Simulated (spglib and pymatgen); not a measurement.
Data:

```cif
data_H2Ba2I2
_chemical_formula_sum 'Ba2 H2 I2'
_space_group_name_H-M_alt 'P 1'
_space_group_IT_number 1
_cell_length_a 4.77581
_cell_length_b 4.77581
_cell_length_c 7.80023
_cell_angle_alpha 90.000
_cell_angle_beta 90.000
_cell_angle_gamma 90.000
loop_
_space_group_symop_operation_xyz
  'x, y, z'
loop_
_atom_site_label
_atom_site_type_symbol
_atom_site_fract_x
_atom_site_fract_y
_atom_site_fract_z
_atom_site_occupancy
Ba1 Ba 0.50000 0.00000 0.82690 1
Ba2 Ba 0.00000 0.50000 0.17310 1
H1 H 0.50000 0.50000 0.00000 1
H2 H 0.00000 0.00000 0.00000 1
I1 I 0.00000 0.50000 0.65957 1
I2 I 0.50000 0.00000 0.34043 1
```

Problem. Reduce this cell to its standard setting and name the space group.

Solution. Tetragonal, point group 4/mmm, Pearson symbol tP6; the primitive cell holds 6 atoms. Sites, in one of the equivalent choices of origin:

Space group P4/nmm, origin choice 1 (No. 129); a = b = 4.7758 Å, c = 7.8002 Å, α = β = γ = 90.00°

```tsv
atom	site	symmetry	x	y	z
Ba	2c	4mm	0.0000	0.5000	0.1731
H	2a	-4m2	0.0000	0.0000	0.0000
I	2c	4mm	0.5000	0.0000	0.3404
```

The structure is the DFT-relaxed one (GGA, GGA+U or r2SCAN) of Materials Project entry mp-23862. Worked out with spglib and pymatgen to 0.01 Å.
